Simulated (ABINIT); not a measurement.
# Variants of one calculation on Ca₂Sn (Fm-3m, 3 atoms in the cell)

```xyz
3
Lattice="0.0000 3.7250 3.7250 3.7250 0.0000 3.7250 3.7250 3.7250 0.0000" Properties=species:S:1:pos:R:3 pbc="T T T"
Ca     5.5874     5.5874     5.5874
Ca     1.8625     1.8625     1.8625
Sn     0.0000     0.0000     0.0000
```

Base run A: ABINIT with LDA (PW92), norm-conserving pseudopotentials (PseudoDojo nc-sr-04 LDA standard), self-consistent single point.

Its settings: pseudos = [Ca.upf, Sn.upf]; ecut = 36 Ha; occopt = 7; tsmear = 0.00183747 Ha; ngkpt = 7 7 7; nshiftk = 1; shiftk = 0 0 0; potentials = PseudoDojo nc-sr-04 LDA standard; nband = 23; kptopt = 1; nstep = 80; tolvrs = 1e-10.

The starting cell comes from a database of computed structures (which also holds hypothetical and non-ambient phases and stackings), without a prior relaxation at this level. Its lattice was rescaled by a random factor within 2.5 % of one.

ΔF is the free energy per atom less that of run A. A dash stands where there is no value to compare (another energy zero or no entropy term, no result, no spin, no clean gap, or a mesh too coarse for one). Total energies depend on the potentials, the functional and any Hubbard or dispersion term, so they are compared only between runs that share all of them.

Runs:
- B: occopt: 7 → 1; tsmear: 0.00183747 Ha → default; nband: 23 → 20
- C: potentials: PseudoDojo nc-sr-04 LDA standard → PseudoDojo nc-sr-04 PBEsol standard [PBEsol]
- D: boxcutmin: default → 1.7321
- E: tsmear: 0.00183747 Ha → 0.0293995 Ha
- F: ngkpt: 7 7 7 → 5 5 5
- G: ecut: 36 Ha → 22 Ha
- H: diemac: default → 2
- I: tolvrs: 1e-10 → default; toldfe: default → 1e-05 Ha
- J: ecutsm: default → 0.25 Ha
- K: wfoptalg: default → 10

| run | ΔF (meV/atom) | pressure (GPa) | gap on the mesh (eV) | k-points |
|---|---|---|---|---|
| A | 0.00 | -1.23 | 0.735 | 20 |
| B | 0.00 | -1.23 | 0.735 | 20 |
| C | – | 0.26 | 0.708 | 20 |
| D | 0.01 | -1.23 | 0.735 | 20 |
| E | -41.5 | -1.26 | – | 20 |
| F | 1.86 | -1.23 | 0.819 | 10 |
| G | 1492.3 | -43.26 | 0.740 | 20 |
| H | 0.00 | -1.23 | 0.735 | 20 |
| I | 0.00 | -1.22 | 0.735 | 20 |
| J | 0.01 | -1.22 | 0.735 | 20 |
| K | 0.00 | -1.23 | 0.735 | 20 |

Run G against A: The free energy goes up by 1.49 eV/atom, the pressure goes from -1.23 to -43.26 GPa and the gap on the mesh hardly changes (0.735 to 0.740 eV).

Run B against A: The free energy hardly moves (within 1 meV/atom), the pressure stays at -1.23 GPa and the gap on the mesh stays at 0.735 eV.
